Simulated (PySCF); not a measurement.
Gas-phase reaction: C4H6 (butadiene) + 2 H + O2 = 2 CH3CHO (ethanal)

Method: PySCF energies (xtb for GFN2) plus ideal-gas RRHO corrections (1 bar). 'Table' is the NASA 1993 thermochemical table (part measured, part estimated). † marks an energy on the PBE0/def2-TZVP geometry and frequencies; other levels use their own. 6-31G* has spherical d functions here. Open shells (unrestricted): H (multiplicity 2), O2 (multiplicity 3); the rest are closed-shell singlets. GFN2 has no spin-polarisation term.

Levels: a) PBE0/def2-TZVP; b) M06-2X/def2-TZVP†; c) HF/6-31G*; d) GFN2-xTB.

Q: Order the levels by the distance of their ΔH°(298 K) from the table for this reaction, closest first.

A: b (+9 kJ), a (+34 kJ), c (+144 kJ), d (-308 kJ)

The table gives -878 kJ. The order holds for this reaction alone, and for the 1993 entries, some of which have been revised since.
